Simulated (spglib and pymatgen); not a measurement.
Simulated powder pattern, Cu Kα, λ = 1.54184 Å (kinematic, ideal powder, no thermal factors, no anomalous dispersion; the 14 strongest lines at most, above 1 %, up to 2θ = 90°):

```csv
2θ (°),I/Imax (%)
19.07,52
26.88,76
31.17,77
34.04,100
36.05,42
37.22,58
40.88,21
45.54,30
52.48,43
53.49,54
56.18,55
56.66,21
65.59,40
68.00,23
```

Question: Which structure gives this pattern?
A. VO2, Pnnm (No. 58), a = 4.4787 Å, b = 4.5295 Å, c = 3.0375 Å, α = β = γ = 90.00°
B. VO2, P4₂/mnm (No. 136), a = b = 4.5072 Å, c = 3.0444 Å, α = β = γ = 90.00°
C. V2O5, P2₁/m (No. 11), a = 6.2873 Å, b = 3.5539 Å, c = 7.2174 Å, α = γ = 90.00°, β = 90.14°
D. V3O5, C2/c (No. 15), a = 10.0487 Å, b = 4.9826 Å, c = 7.0214 Å, α = γ = 90.00°, β = 112.15°

Answer: D, V3O5, C2/c (No. 15), a = 10.0487 Å, b = 4.9826 Å, c = 7.0214 Å, α = γ = 90.00°, β = 112.15°

Other candidates: VO2, DFT-relaxed, Materials Project mp-19094; VO2, DFT-relaxed, Materials Project mp-547074; V2O5, DFT-relaxed, Materials Project mp-510568.

Coordinates from mp-30987 of the Materials Project (computed, not measured). (spglib and pymatgen; tolerance 0.01 Å.)
